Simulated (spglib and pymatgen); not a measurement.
**LaNi₄B structure problem**

Input:

```xyz
12
Lattice="5.0748 0.0000 0.0000 -2.5374 4.3949 0.0000 0.0000 0.0000 6.9301" Properties=species:S:1:pos:R:3 pbc="T T T"
La     0.0000     0.0000     3.4650
La     0.0000     0.0000     0.0000
Ni     0.0000     2.9300     0.0000
Ni     2.5374     1.4650     0.0000
Ni     2.5374     0.0000     2.0382
Ni     2.5374     0.0000     4.8919
Ni     1.2687     2.1975     2.0382
Ni     1.2687     2.1975     4.8919
Ni    -1.2687     2.1975     2.0382
Ni    -1.2687     2.1975     4.8919
B      2.5374     1.4650     3.4650
B      0.0000     2.9300     3.4650
```

Q: Determine the space group and list the independent atoms.

A: Hexagonal, point group 6/mmm, Pearson symbol hP12; the primitive cell holds 12 atoms. Sites, in one of the equivalent choices of origin:

Space group P6/mmm (No. 191); a = b = 5.075 Å, c = 6.930 Å, α = β = 90.00°, γ = 120.00°

```tsv
atom	site	symmetry	x	y	z
La	1b	6/mmm	0.0000	0.0000	0.5000
La	1a	6/mmm	0.0000	0.0000	0.0000
Ni	2c	-6m2	0.3333	0.6667	0.0000
Ni	6i	2mm	0.5000	0.5000	0.2941
B	2d	-6m2	0.3333	0.6667	0.5000
```

Structure: Materials Project mp-4634, relaxed with DFT. Analysis: spglib and pymatgen, 0.01 Å.
